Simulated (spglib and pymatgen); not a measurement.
Film: ErGeRu, Pnma (No. 62), a = 6.9688 Å, b = 4.3800 Å, c = 7.1591 Å, α = β = γ = 90.00°.

Substrate: Cu, Fm-3m (No. 225), a = b = c = 3.5774 Å, α = β = γ = 90.00°; face (111).

Problem. How well do low-index faces of ErGeRu match Cu (111)? Give a small common cell within about 3 % in length and 1 % in angle.

Solution. This is not unique; one that fits is lattice matching after Zur and McGill, cells up to 250 Å², about 3 % in length and 1 % in angle, strain as put on the film; geometry alone, chemistry at the interface ignored.

```tsv
film face	film meshes	substrate meshes	area (Å²)	side 1 (Å)	side 2 (Å)	angle (°)	strain 1 (%)	strain 2 (%)
(100)	4	22	121.9	4.38	27.83	90.0	+0.0	-2.8
(010)	none	–	–	–	–	–	–	–
(001)	4	22	121.9	4.38	27.83	90.0	+0.0	-0.2
(110)	4	43	238.3	16.59	16.59	60.0	+0.8	+0.4
```

Cu: Coordinates from mp-30 of the Materials Project (computed, not measured).

The structure is the DFT-relaxed one (GGA, GGA+U or r2SCAN) of Materials Project entry mp-19841. Analysis: spglib and pymatgen, 0.01 Å.
